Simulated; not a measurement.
# What W2NO2 monolayer distorts into, part 2 of 3

Aim: this structure of W2NO2 monolayer is to be tested for unstable modes, and one is followed downhill.

DFT LDA, scalar-relativistic, plane waves, PAW.

So far, highest frequency on the path or at a solved wavevector (cm⁻¹): step 2 (the dispersion) 724. Also lowest frequency on the path (cm⁻¹): step 2 -134.

## (6) Relaxation from the frozen mode

Starting from the lowest point found, all atoms and the cell are let go, so that strain and other modes of the same symmetry can join in.

input.yaml

```yaml
crystal:
  lattice:
    - [3.1360870587, 0.0, 0.0]
    - [0.0, 5.4318621226, 0.0]
    - [0.0, 0.0, 32.6]
  atoms:
    - { symbol: "N", position: [0.5, 0.4915669704, 0.300147904] }
    - { symbol: "N", position: [0.0, 0.0084330296, 0.3133490285] }
    - { symbol: W, position: [0.0, 0.3511575793, 0.3378665848] }
    - { symbol: W, position: [0.5, 0.8155090874, 0.3385697564] }
    - { symbol: W, position: [0.5, 0.1488424207, 0.2756303477] }
    - { symbol: W, position: [1.0, 0.6844909126, 0.2749271761] }
    - { symbol: O, position: [0.5, 0.1676778754, 0.3660718492] }
    - { symbol: O, position: [1.0, 0.6656554579, 0.3728091956] }
    - { symbol: O, position: [0.0, 0.3323221246, 0.2474250833] }
    - { symbol: O, position: [0.5, 0.8343445421, 0.2406877369] }
  periodic: [true, true, false]
kpoints:
  mp_grid: { grid: [12, 8, 1] }
hamiltonian:
  xc: lda
scf:
  occupations: { method: methfessel_paxton, width: 0.15 }
output:
  forces: true
  stress: true
  eigenvalues: true
  write_density: true
  write_potential: true
  elf: true
  volumetric_format: npy
relax:
  adjacent_minimum: "off"
  f_tol: 0.002
  max_steps: 120
  cell: { stress_2d_tol: 0.005 }
```

Command:

```bash
dft run input.yaml --threads 8 --pin off --max-ram 14336MiB --backend cpu --events-out ev --progress --plain --runs-dir out
```

Numbers of over 12 decimals in the logs are rounded to 6 here.

The log of the run:

```text
[...]
Crystal: 10 atoms, lattice volume = 555.334 Å³
Basis set: ecut = 420 eV, 10877 PW (Γ)
Bands: 55, of which v1, the nominal top of the filled ones, is band 45 counted from 1 (44 counted from 0)
Symmetry: 4 space group operations
[...]
k-points: 35 of 96
[...]
SCF iter   1: F=—  HF=-43488.536150 eV  |F-HF|=—  |Δ(HF+E_count)|=         —  Δρ=7.21e-3  dr2=3.71e-1  ethr=1.77e-3  ⟨swp⟩=13.1  Hψ=14189  notcnv=0
[...]
SCF iter  10: F=-43488.493889 eV  HF=-43488.493889 eV  |F-HF|=7.79e-10  |Δ(HF+E_count)|=   6.42e-9  S|Δr|=    0.00e0  Δρ=2.41e-7  dr2=2.61e-10  ethr=5.13e-12  ⟨swp⟩=13.6  Hψ=18923  notcnv=0
SCF 1 converged in 10 iterations: F = -43488.493889 eV  dr2 = 2.61e-10
[...]
relax step   1: F+E_penalty+E_count = -43488.49388895 eV  Δ(F+E_penalty+E_count) = +0.000e0 eV  max|allowed force component| = 7.696e-1 eV/Å  Δτ_max = 0.0000 Å  P = -3.109 N/m  Ω = 555.334 Å³  fix = [c, alpha, beta]  reactions: c +0.000 N/m; alpha +0.000 N/m/rad  (10 SCF iters, dr2 threshold 1.00e-7 eV, accepted)
Crystal: 10 atoms, lattice volume = 532.536 Å³
Basis set: ecut = 420 eV, 10423 PW (Γ)
[...]
iter 1 solved again at ethr=3.09e-4 eV; its pass at ethr=3.10e-3 eV (dr2=2.78e-1 eV) is discarded
[...]
SCF iter   9: F=-43488.706524 eV  HF=-43488.706524 eV  |F-HF|=8.27e-9  |Δ(HF+E_count)|=   7.39e-8  S|Δr|=    0.00e0  Δρ=1.26e-6  dr2=4.47e-9  ethr=7.85e-11  ⟨swp⟩=14.7  Hψ=20906  notcnv=0
SCF 2 converged in 9 iterations: F = -43488.706524 eV  dr2 = 4.47e-9
[...]
relax step   2: F+E_penalty+E_count = -43488.70652448 eV  Δ(F+E_penalty+E_count) = -2.126e-1 eV  max|allowed force component| = 1.056e0 eV/Å  Δτ_max = 0.1222 Å  P = -0.710 N/m  Ω = 532.536 Å³  energy of the carried Pulay correction = +2.447e-2 eV  fix = [c, alpha, beta]  reactions: c +0.000 N/m; alpha +0.000 N/m/rad  (9 SCF iters, dr2 threshold 1.00e-6 eV, accepted)
Crystal: 10 atoms, lattice volume = 525.232 Å³
Basis set: ecut = 420 eV, 10279 PW (Γ)
[...]
SCF iter   6: F=-43488.856400 eV  HF=-43488.856400 eV  |F-HF|=4.40e-7  |Δ(HF+E_count)|=   2.31e-6  S|Δr|=    0.00e0  Δρ=1.19e-5  dr2=2.80e-7  ethr=1.11e-9  ⟨swp⟩=33.8  Hψ=32638  notcnv=0
SCF 3 converged in 6 iterations: F = -43488.856400 eV  dr2 = 2.80e-7
  Residual-converged pass: ⟨swp⟩=1.1  Hψ=2068  notcnv=0  max |occ|·‖R‖ = 7.1e-9 eV (tolerance 1.0e-8 eV)  dr2=2.80e-7  dr2_onsite=3.16e-8  max |Δocc| = 1.6e-10
relax step   3: F+E_penalty+E_count = -43488.85640041 eV  Δ(F+E_penalty+E_count) = -1.499e-1 eV  max|allowed force component| = 7.959e-1 eV/Å  Δτ_max = 0.0569 Å  P = +0.353 N/m  Ω = 525.232 Å³  energy of the carried Pulay correction = +3.252e-2 eV  fix = [c, alpha, beta]  reactions: c -0.000 N/m; alpha -0.000 N/m/rad  (6 SCF iters, dr2 threshold 1.00e-6 eV, accepted)
[... from here on, the SCF cycles and remarks between the steps are left out ...]
relax step   4: F+E_penalty+E_count = -43488.86269334 eV  Δ(F+E_penalty+E_count) = -6.293e-3 eV  max|allowed force component| = 2.172e0 eV/Å  Δτ_max = 0.1954 Å  P = +4.601 N/m  Ω = 503.097 Å³  energy of the carried Pulay correction = +5.762e-2 eV  fix = [c, alpha, beta]  (9 SCF iters, dr2 threshold 1.00e-6 eV, rejected (line search))
relax step   5: F+E_penalty+E_count = -43489.01806310 eV  Δ(F+E_penalty+E_count) = -1.617e-1 eV  max|allowed force component| = 6.498e-1 eV/Å  Δτ_max = 0.0910 Å  P = -0.578 N/m  Ω = 519.360 Å³  energy of the carried Pulay correction = +3.908e-2 eV  fix = [c, alpha, beta]  reactions: c -0.000 N/m; alpha -0.000 N/m/rad  (14 SCF iters, accepted)
relax step   6: F+E_penalty+E_count = -43489.13811521 eV  Δ(F+E_penalty+E_count) = -1.201e-1 eV  max|allowed force component| = 8.298e-1 eV/Å  Δτ_max = 0.0951 Å  P = -0.424 N/m  Ω = 510.092 Å³  energy of the carried Pulay correction = +4.958e-2 eV  fix = [c, alpha, beta]  reactions: c +0.000 N/m; alpha +0.000 N/m/rad  (6 SCF iters, dr2 threshold 1.00e-6 eV, accepted)
relax step   7: F+E_penalty+E_count = -43489.21324147 eV  Δ(F+E_penalty+E_count) = -7.513e-2 eV  max|allowed force component| = 1.701e0 eV/Å  Δτ_max = 0.1458 Å  P = +1.326 N/m  Ω = 496.134 Å³  energy of the carried Pulay correction = +6.574e-2 eV  fix = [c, alpha, beta]  reactions: c +0.000 N/m; alpha +0.000 N/m/rad  (10 SCF iters, dr2 threshold 1.00e-6 eV, accepted)
relax step   8: F+E_penalty+E_count = -43489.31849448 eV  Δ(F+E_penalty+E_count) = -1.053e-1 eV  max|allowed force component| = 1.330e0 eV/Å  Δτ_max = 0.2000 Å  P = -4.380 N/m  Ω = 486.119 Å³  energy of the carried Pulay correction = +7.760e-2 eV  fix = [c, alpha, beta]  reactions: c +0.000 N/m; alpha -0.000 N/m/rad  (7 SCF iters, dr2 threshold 1.00e-6 eV, accepted)
relax step   9: F+E_penalty+E_count = -43489.48737937 eV  Δ(F+E_penalty+E_count) = -1.689e-1 eV  max|allowed force component| = 3.382e-1 eV/Å  Δτ_max = 0.0805 Å  P = +0.858 N/m  Ω = 484.792 Å³  energy of the carried Pulay correction = +7.919e-2 eV  fix = [c, alpha, beta]  reactions: c -0.000 N/m; alpha +0.000 N/m/rad  (6 SCF iters, dr2 threshold 1.00e-6 eV, accepted)
relax step  10: F+E_penalty+E_count = -43489.52764964 eV  Δ(F+E_penalty+E_count) = -4.027e-2 eV  max|allowed force component| = 3.678e-1 eV/Å  Δτ_max = 0.0416 Å  P = +0.115 N/m  Ω = 483.186 Å³  energy of the carried Pulay correction = +8.112e-2 eV  fix = [c, alpha, beta]  reactions: c -0.000 N/m; alpha +0.000 N/m/rad  (6 SCF iters, dr2 threshold 1.00e-6 eV, accepted)
relax step  11: F+E_penalty+E_count = -43489.26524394 eV  Δ(F+E_penalty+E_count) = +2.624e-1 eV  max|allowed force component| = 2.438e0 eV/Å  Δτ_max = 0.1952 Å  P = +2.795 N/m  Ω = 469.383 Å³  energy of the carried Pulay correction = +9.794e-2 eV  fix = [c, alpha, beta]  (7 SCF iters, dr2 threshold 1.00e-6 eV, rejected (line search))
relax step  12: F+E_penalty+E_count = -43489.59865843 eV  Δ(F+E_penalty+E_count) = -7.101e-2 eV  max|allowed force component| = 3.609e-1 eV/Å  Δτ_max = 0.0678 Å  P = -1.890 N/m  Ω = 482.064 Å³  energy of the carried Pulay correction = +8.247e-2 eV  fix = [c, alpha, beta]  reactions: c -0.000 N/m; alpha -0.000 N/m/rad  (14 SCF iters, accepted)
relax step  13: F+E_penalty+E_count = -43489.66147522 eV  Δ(F+E_penalty+E_count) = -6.282e-2 eV  max|allowed force component| = 9.238e-1 eV/Å  Δτ_max = 0.0977 Å  P = -1.017 N/m  Ω = 476.194 Å³  energy of the carried Pulay correction = +8.958e-2 eV  fix = [c, alpha, beta]  reactions: c -0.000 N/m; alpha -0.000 N/m/rad  (7 SCF iters, dr2 threshold 1.00e-6 eV, accepted)
[...]
relax step  19: F+E_penalty+E_count = -43489.76671895 eV  Δ(F+E_penalty+E_count) = +2.131e-4 eV  max|allowed force component| = 1.094e-2 eV/Å  Δτ_max = 0.0055 Å  P = -0.093 N/m  Ω = 472.132 Å³  energy of the carried Pulay correction = +9.455e-2 eV  fix = [c, alpha, beta]  reactions: c -0.000 N/m; alpha -0.000 N/m/rad  (5 SCF iters, dr2 threshold 1.65e-7 eV, accepted)
relax step  20: F+E_penalty+E_count = -43489.76694417 eV  Δ(F+E_penalty+E_count) = -2.252e-4 eV  max|allowed force component| = 3.052e-3 eV/Å  Δτ_max = 0.0012 Å  P = +0.007 N/m  Ω = 471.975 Å³  energy of the carried Pulay correction = +9.475e-2 eV  fix = [c, alpha, beta]  reactions: c -0.000 N/m; alpha +0.000 N/m/rad  (6 SCF iters, dr2 threshold 1.52e-8 eV, accepted)
relax step  21: F+E_penalty+E_count = -43489.76694703 eV  Δ(F+E_penalty+E_count) = -2.858e-6 eV  max|allowed force component| = 1.392e-3 eV/Å  Δτ_max = 0.0002 Å  P = +0.002 N/m  Ω = 471.973 Å³  energy of the carried Pulay correction = +9.475e-2 eV  fix = [c, alpha, beta]  reactions: c -0.000 N/m; alpha +0.000 N/m/rad  (5 SCF iters, dr2 threshold 5.82e-10 eV, accepted)
relax step  22: F+E_penalty+E_count = -43489.72488651 eV  Δ(F+E_penalty+E_count) = +4.206e-2 eV  max|allowed force component| = 3.468e-3 eV/Å  Δτ_max = 0.0000 Å  P = -0.573 N/m  Ω = 471.973 Å³  fix = [c, alpha, beta]  reactions: c +0.000 N/m; alpha -0.000 N/m/rad  stress off target by 5.76e-1 N/m on what of the cell is left free  SCF on the basis re-selected at this cell (its energy is not comparable with the rows above)  (11 SCF iters)
relax step  23: F+E_penalty+E_count = -43489.72669440 eV  Δ(F+E_penalty+E_count) = -1.808e-3 eV  max|allowed force component| = 1.532e-2 eV/Å  Δτ_max = 0.0031 Å  P = -0.058 N/m  Ω = 470.966 Å³  energy of the carried Pulay correction = +1.223e-3 eV  fix = [c, alpha, beta]  reactions: c -0.000 N/m; alpha -0.000 N/m/rad  (5 SCF iters, dr2 threshold 4.05e-7 eV, accepted)
relax step  24: F+E_penalty+E_count = -43489.72681651 eV  Δ(F+E_penalty+E_count) = -1.221e-4 eV  max|allowed force component| = 3.525e-2 eV/Å  Δτ_max = 0.0020 Å  P = -0.025 N/m  Ω = 470.872 Å³  energy of the carried Pulay correction = +1.336e-3 eV  fix = [c, alpha, beta]  reactions: c -0.000 N/m; alpha -0.000 N/m/rad  (6 SCF iters, dr2 threshold 1.47e-8 eV, accepted)
relax step  25: F+E_penalty+E_count = -43489.72698366 eV  Δ(F+E_penalty+E_count) = -1.672e-4 eV  max|allowed force component| = 3.122e-2 eV/Å  Δτ_max = 0.0018 Å  P = -0.006 N/m  Ω = 470.733 Å³  energy of the carried Pulay correction = +1.505e-3 eV  fix = [c, alpha, beta]  (5 SCF iters, dr2 threshold 7.76e-8 eV, rejected (line search))
relax step  26: F+E_penalty+E_count = -43489.72696318 eV  Δ(F+E_penalty+E_count) = -1.467e-4 eV  max|allowed force component| = 2.488e-3 eV/Å  Δτ_max = 0.0009 Å  P = +0.006 N/m  Ω = 470.790 Å³  energy of the carried Pulay correction = +1.435e-3 eV  fix = [c, alpha, beta]  reactions: c +0.000 N/m; alpha +0.000 N/m/rad  (10 SCF iters, accepted)
relax step  27: F+E_penalty+E_count = -43489.72695935 eV  Δ(F+E_penalty+E_count) = +3.825e-6 eV  max|allowed force component| = 5.539e-4 eV/Å  Δτ_max = 0.0002 Å  P = -0.002 N/m  Ω = 470.794 Å³  energy of the carried Pulay correction = +1.430e-3 eV  fix = [c, alpha, beta]  reactions: c -0.000 N/m; alpha -0.000 N/m/rad  (5 SCF iters, dr2 threshold 3.87e-10 eV, accepted)
relax step  28: F+E_penalty+E_count = -43489.72560938 eV  Δ(F+E_penalty+E_count) = +1.350e-3 eV  max|allowed force component| = 5.488e-4 eV/Å  Δτ_max = 0.0000 Å  P = -0.014 N/m  Ω = 470.794 Å³  fix = [c, alpha, beta]  reactions: c +0.000 N/m; alpha -0.000 N/m/rad  stress off target by 1.46e-2 N/m on what of the cell is left free  SCF on the basis re-selected at this cell (its energy is not comparable with the rows above)  (9 SCF iters)
relax step  29: F+E_penalty+E_count = -43489.72564173 eV  Δ(F+E_penalty+E_count) = -3.234e-5 eV  max|allowed force component| = 2.843e-4 eV/Å  Δτ_max = 0.0001 Å  P = -0.001 N/m  Ω = 470.768 Å³  energy of the carried Pulay correction = +3.194e-5 eV  fix = [c, alpha, beta]  reactions: c -0.000 N/m; alpha -0.000 N/m/rad  (5 SCF iters, dr2 threshold 2.59e-10 eV, accepted)
[...]
SCF iter   9: F=-43489.725621 eV  HF=-43489.725621 eV  |F-HF|=2.91e-11  |Δ(HF+E_count)|=  2.62e-10  S|Δr|=    0.00e0  Δρ=2.45e-9  dr2=3.74e-14  ethr=1.00e-12  ⟨swp⟩=13.9  Hψ=12705  notcnv=0
SCF 30 converged in 9 iterations: F = -43489.725621 eV  dr2 = 3.74e-14
relax step  30: F+E_penalty+E_count = -43489.72562117 eV  Δ(F+E_penalty+E_count) = +2.056e-5 eV  max|allowed force component| = 2.833e-4 eV/Å  Δτ_max = 0.0000 Å  P = -0.001 N/m  Ω = 470.768 Å³  fix = [c, alpha, beta]  reactions: c +0.000 N/m; alpha -0.000 N/m/rad  stress off target by 1.17e-3 N/m on what of the cell is left free  SCF on the basis re-selected at this cell (its energy is not comparable with the rows above)  (9 SCF iters)
[...]
WARN: The output density's exchange-correlation potential varies sharply where the density is thin. Do not read a vacuum level from v_tot or v_xc, or from such a field of the output density. On a cell that repeats whose density bears no net charge and no dipole along the vacuum's axis use v_es (v_loc + v_h of the components); under efield.dipole_correction with no amplitude use v_es + v_field, which holds any externa [...]
SCF converged after 9 iterations
[...]
Free energy (F): -43489.725621 eV
[...]
Internal energy: -43489.728523 eV  (E = F + TS)
E sigma→0 (E₀):  -43489.726347 eV
Entropy (-TS):   0.002901 eV (0.290 meV/atom)
Fermi energy:    -6.540834 eV
[...]
--- Forces (eV/Å), atoms counted from 1 ---
  atom   1  N      0.00000000    -0.00010075    -0.00007320
  atom   2  N      0.00000000     0.00010075     0.00007320
  atom   3  W      0.00000000    -0.00004368     0.00024685
  atom   4  W      0.00000000    -0.00009800    -0.00028327
  atom   5  W      0.00000000     0.00004368    -0.00024685
  atom   6  W      0.00000000     0.00009800     0.00028327
  atom   7  O      0.00000000     0.00018060    -0.00001864
  atom   8  O      0.00000000     0.00012589    -0.00005703
  atom   9  O      0.00000000    -0.00018060     0.00001864
  atom  10  O      0.00000000    -0.00012589     0.00005703
  max |Σ_I F_I| component: 5.42e-20 eV/Å
--- 2D stress c σ (N/m, compression-positive) ---
       -0.001165       0.000000       0.000000
        0.000000      -0.000505       0.000000
        0.000000       0.000000      -0.000000
  P = ½ c Tr σ = -0.0008 N/m
--- Band table (eV; the first three rows and the last of 35) ---
  k-point 0: bands = [... 41 lower, -7.9264, -7.8959, -7.7660, -6.8701, -6.5506, -6.4066, -5.2572, -5.0452, ... 6 higher]
  k-point 1: bands = [... 41 lower, -7.9277, -7.8781, -7.8619, -6.8749, -6.7276, -6.3739, -5.3873, -4.9907, ... 6 higher]
  k-point 2: bands = [... 41 lower, -8.1564, -7.8961, -7.8348, -7.0705, -6.9564, -6.3622, -5.6280, -4.8966, ... 6 higher]
  k-point 34: bands = [... 41 lower, -9.1011, -7.6983, -7.6983, -4.7321, -4.7321, -4.1000, -4.1000, -3.7479, ... 6 higher]
--- Relaxed structure (27 steps of the walk, 24 accepted, 3 SCFs on fresh bases) ---
  F+E_penalty+E_count = -43489.72562117 eV   max|allowed force component| = 2.833e-4 eV/Å   (the final SCF, on the basis selected at the relaxed cell)
  cell:  # Å, volume = 470.7680 Å³
    - [2.884460, 0.0, 0.0]
    - [0.0, 5.006392, 0]
    - [0.0, 0, 32.6]
  atoms:
    - { symbol: N, position: [0.5, 0.508826, 0.301771] }
    - { symbol: N, position: [0, -0.00882615, 0.311726] }
    - { symbol: W, position: [0, 0.365810, 0.345191] }
    - { symbol: W, position: [0.5, 0.782360, 0.351430] }
    - { symbol: W, position: [0.5, 0.134190, 0.268306] }
    - { symbol: W, position: [1.0, 0.717640, 0.262067] }
    - { symbol: O, position: [0.5, 0.158450, 0.376396] }
    - { symbol: O, position: [1.0, 0.662293, 0.390381] }
    - { symbol: O, position: [0, 0.341550, 0.237101] }
    - { symbol: O, position: [0.5, 0.837707, 0.223116] }
```

It took 11 min on 8 threads of Intel Xeon Platinum 8488C (Sapphire Rapids), shared host; peak memory 2.1 GiB; 69 min of CPU time.

[end of part 2 of 3]

[Logs are printed without paths, hosts, clocks, repeated set-up lines and the standing remarks that a program may print on its own settings, such as how far it seeks lower states.]

[Hosts, paths, dates, database ids (printed as entryN), source tags and the programs' standing remarks are cut or masked in the printed files.]
